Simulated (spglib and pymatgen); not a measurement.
```cif
data_Na2Tl6
_chemical_formula_sum 'Na2 Tl6'
_space_group_name_H-M_alt 'I4/mmm'
_space_group_IT_number 139
_space_group_name_Hall '-I 4 2'
_cell_length_a 4.76830
_cell_length_b 4.76830
_cell_length_c 9.88181
_cell_angle_alpha 90.000
_cell_angle_beta 90.000
_cell_angle_gamma 90.000
loop_
_atom_site_label
_atom_site_type_symbol
_atom_site_symmetry_multiplicity
_atom_site_Wyckoff_symbol
_atom_site_fract_x
_atom_site_fract_y
_atom_site_fract_z
_atom_site_occupancy
Na1 Na 2 a 0.00000 0.00000 0.00000 1
Tl1 Tl 4 d 0.00000 0.50000 0.25000 1
Tl2 Tl 2 b 0.00000 0.00000 0.50000 1
```

### Question
Decompose the zone-centre vibrations into irreducible representations and say which are IR or Raman active.

### Answer
Point group 4/mmm, 4 atoms in the primitive cell, 12 modes. Γ = B1g + Eg + 3A2u + 3Eu. Acoustic: A2u + Eu. IR active: 2A2u + 2Eu. Raman active: B1g + Eg. Silent: none. (Labels as in phonopy's character tables, standard setting.)

Coordinates from mp-1186189 of the Materials Project (computed, not measured). (spglib and pymatgen; tolerance 0.01 Å.)
